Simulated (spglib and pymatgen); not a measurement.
Ba3Y2MoO9: a form to analyse

Data:

```xyz
30
Lattice="-3.0497 4.3239 9.1623 3.0497 -4.3239 9.1623 3.0497 4.3239 -9.1623" Properties=species:S:1:pos:R:3 pbc="T T T"
Ba     0.0000     2.0469     9.1623
Ba     3.0497     2.2769     0.0000
Ba     0.0000     2.2389     2.9576
Ba     3.0497     2.0850     6.2047
Ba     0.0000     6.4088     2.9576
Ba     3.0497    -2.0850     6.2047
Y      0.0000     0.0000     0.0000
Y      0.0000     0.0000    12.2994
Y      0.0000     0.0000     6.0251
Y      0.0000     4.3239     0.0000
Mo     3.0497     0.0000     3.0419
Mo     0.0000     4.3239     6.1204
O      0.0000     6.5169     0.0000
O      0.0000     2.1308     0.0000
O      3.0497     1.9743     3.1188
O      0.0000     2.3496     6.0434
O      0.0000     2.3496    12.2811
O      3.0497     1.9743    -3.1188
O      1.5243     0.0000    10.7986
O      1.5255     4.3239    -1.6364
O      1.5255     4.3239     1.6364
O      1.5243     0.0000     7.5259
O      1.6456     0.0000     4.3997
O      1.4041     4.3239     4.7625
O      4.4539     0.0000     4.3997
O     -1.4041     4.3239     4.7625
O     -1.3840     4.3239     7.5149
O      4.4337     0.0000     1.6474
O      1.3840     4.3239     7.5149
O      1.6658     0.0000     1.6474
```

Question: Find the space group, the conventional cell and the occupied Wyckoff positions.

Answer: Orthorhombic, point group mmm, Pearson symbol oI60; the primitive cell holds 30 atoms. Sites, in one of the equivalent choices of origin:

Space group Immm (No. 71); a = 6.099 Å, b = 8.648 Å, c = 18.325 Å, α = β = γ = 90.00°

```csv
atom,site,symmetry,x,y,z
Ba,4h,m2m,0.0000,0.2367,0.5000
Ba,8l,m..,0.0000,0.2589,0.1614
Y,2a,mmm,0.0000,0.0000,0.0000
Y,4i,mm2,0.0000,0.0000,0.3288
Y,2d,mmm,0.0000,0.5000,0.0000
Mo,4j,mm2,0.5000,0.0000,0.1660
O,4g,m2m,0.0000,0.2464,0.0000
O,8l,m..,0.0000,0.2717,0.3298
O,8m,.m.,0.2499,0.0000,0.4107
O,8m,.m.,0.2698,0.0000,0.2401
O,8m,.m.,0.2731,0.0000,0.0899
```

Coordinates from mp-1228052 of the Materials Project (computed, not measured). (spglib and pymatgen; tolerance 0.01 Å.)
